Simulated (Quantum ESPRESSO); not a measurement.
Sensitivity of a calculation on CdGeAs2 (I-42d, 8 atoms in the cell) to its settings

```
CELL_PARAMETERS angstrom
      2.97244    -2.97244     5.63314
      2.97244     2.97244     5.63314
     -2.97244    -2.97244     5.63314
ATOMIC_POSITIONS crystal
  Cd 0.50000 0.75000 0.25000
  Cd 0.00000 0.50000 0.50000
  Ge 0.00000 0.00000 0.00000
  Ge 0.50000 0.25000 0.75000
  As 0.02878 0.34622 0.87500
  As 0.47122 0.62500 0.65378
  As 0.97122 0.90378 0.37500
  As 0.52878 0.12500 0.09622
```

Base run A: PBE, GBRV 1.5 ultrasoft (PBE) pseudopotentials run with Quantum ESPRESSO, self-consistent single point.

Its settings: ecutwfc = 50 Ry; ecutrho = 250 Ry; occupations = smearing; smearing = cold; degauss = 0.019992 Ry; potentials = {Cd: cd_pbe_v1.uspp.F.UPF, Ge: ge_pbe_v1.4.uspp.F.UPF, As: as_pbe_v1.uspp.F.UPF}; K_POINTS = automatic 4 4 4 0 0 0; conv_thr = 1e-10 Ry.

The starting cell comes from a database of computed structures (which also holds hypothetical and non-ambient phases and stackings), without a prior relaxation at this level. Its lattice was rescaled by a random factor within 2.5 % of one. In the base run, with a pressure of about 3 GPa the cell is away from its equilibrium volume at this level. The run gives no clean gap (levels at the Fermi energy touch, overlap or are partly filled at this smearing), which alone does not show that the compound is a metal.

ΔF is the free energy per atom less that of run A. A dash stands where there is no value to compare (another energy zero or no entropy term, no result, no spin, no clean gap, or a mesh too coarse for one). Absolute energies have different zeros for different potentials, functionals, Hubbard and dispersion terms and are not compared across them.

```tsv
run	change	ΔF (meV/atom)	pressure (GPa)	largest force (eV/Å)	k-points	rough core time (s)
A	base	0.00	3.27	0.169	13	200
B	lattice scaled by 1.03	-11.8	-1.68	0.086	13	200
C	nosym: default → true	0.00	3.27	0.169	36	300
D	degauss: 0.019992 Ry → 0.002205 Ry; K_POINTS: automatic 4 4 4 0 0 0 → automatic 3 3 3 0 0 0	5.0	3.53	0.154	6	80
E	nbnd: default → 37	0.00	3.27	0.169	13	100
F	ecutwfc: 50 Ry → 57 Ry; ecutrho: 250 Ry → 285 Ry	-10.4	3.08	0.169	13	200
G	ecutrho: 250 Ry → 200 Ry	-0.09	3.26	0.168	13	200
H	startingwfc: default → atomic	0.00	3.27	0.169	13	200
I	mixing_beta: default → 0.5; mixing_mode: default → TF	0.00	3.27	0.169	13	300
J	input_dft: default → vdw-df-ob86 [optB86b-vdW]	–	1.76	0.184	13	300
```

Run F against A: The free energy drops by 10.4 meV/atom, the pressure goes from 3.27 to 3.08 GPa and the largest force stays at 0.169 eV/Å.

Run E against A: The free energy stays essentially unchanged (within 1 meV/atom), the pressure stays at 3.27 GPa and the largest force stays at 0.169 eV/Å.

Run B against A: The free energy goes down by 11.8 meV/atom, the pressure goes from 3.27 to -1.68 GPa and the largest force goes from 0.169 to 0.086 eV/Å.
